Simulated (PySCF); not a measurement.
Gas-phase reaction: 5 GeH2Cl2 + 2 GeHCl ⇌ 3 GeCl4 + 4 GeH3

Computed with PySCF and rigid-rotor harmonic-oscillator thermochemistry at 1 bar. † marks an energy on the PBE0/def2-TZVP geometry and frequencies; other levels use their own. 6-31G* has spherical d functions here. Open shells (unrestricted): GeH3 (multiplicity 2); the rest are closed-shell singlets. Ge: all electrons, no relativistic terms. GeHCl, GeH3: computed as isolated molecules; such fragments, hydroxides, amides, oligomers or adducts are transient or little studied in the gas.

M06-2X/def2-TZVP† gives ΔH°(298 K) = 303 kJ.

### Question
What do HF/6-31G*, LDA/def2-TZVP†, PBE/def2-SVP give?

### Answer
HF/6-31G*: 275 kJ; LDA/def2-TZVP†: 342 kJ; PBE/def2-SVP: 324 kJ. For scale, ΔH°(298 K) is 303 kJ at this level, 343 kJ at ωB97M-V/def2-TZVP†, and runs from 245 to 696 kJ over the 20 levels computed.
